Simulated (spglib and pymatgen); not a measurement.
This cell was written in a non-standard basis with a shifted origin.

```yaml
crystal:
  lattice:
    - [-11.78662, 5.81753, -4.76805]
    - [-6.63343, -2.88738, -11.96508]
    - [-0.53118, -4.26851, 4.78249]
  atoms:
    - { symbol: As, position: [0.44311, 0.56665, 0.34616] }
    - { symbol: As, position: [0.22985, 0.35339, 0.41616] }
    - { symbol: As, position: [0.80333, 0.56665, 0.70638] }
    - { symbol: As, position: [0.59007, 0.99317, 0.41616] }
    - { symbol: As, position: [0.80333, 0.20643, 0.34616] }
    - { symbol: As, position: [0.22985, 0.99317, 0.05594] }
    - { symbol: Cs, position: [0.89945, 0.01419, 0.72849] }
    - { symbol: Cs, position: [0.13373, 0.54563, 0.03383] }
    - { symbol: Cs, position: [0.56233, 0.68843, 0.08615] }
    - { symbol: Cs, position: [0.78231, 0.89705, 0.03383] }
    - { symbol: Cs, position: [0.92511, 0.32565, 0.08615] }
    - { symbol: Cs, position: [0.13373, 0.89705, 0.38525] }
    - { symbol: Cs, position: [0.10807, 0.23417, 0.67617] }
    - { symbol: Cs, position: [0.47085, 0.87139, 0.67617] }
    - { symbol: Cs, position: [0.25087, 0.66277, 0.72849] }
    - { symbol: Cs, position: [0.47085, 0.23417, 0.03895] }
    - { symbol: Cs, position: [0.56233, 0.32565, 0.72337] }
    - { symbol: Cs, position: [0.89945, 0.66277, 0.37707] }
    - { symbol: O, position: [0.01659, 0.77991, 0.38116] }
    - { symbol: Sn, position: [0.34992, 0.11324, 0.29725] }
    - { symbol: Sn, position: [0.68326, 0.44658, 0.46508] }
```

Q: Determine the space group and list the independent atoms.

A: Trigonal, point group -3m, Pearson symbol hP21; the primitive cell holds 21 atoms. Sites, in one of the equivalent choices of origin:

Space group P-3m1 (No. 164); a = 12.4148 Å, b = 12.4148 Å, c = 6.4323 Å, α = 90.00°, β = 90.00°, γ = 120.00°

| atom | site | symmetry | x | y | z |
|---|---|---|---|---|---|
| Cs | 6i | .m. | 0.2343 | 0.1171 | 0.2698 |
| Cs | 6i | .m. | 0.5457 | 0.0915 | 0.2493 |
| Sn | 2d | 3m. | 0.3333 | 0.6667 | 0.2506 |
| As | 6i | .m. | 0.2133 | 0.4265 | 0.2517 |
| O | 1b | -3m. | 0.0000 | 0.0000 | 0.5000 |

Coordinates from mp-1226383 of the Materials Project (computed, not measured). Worked out with spglib and pymatgen to 0.01 Å.
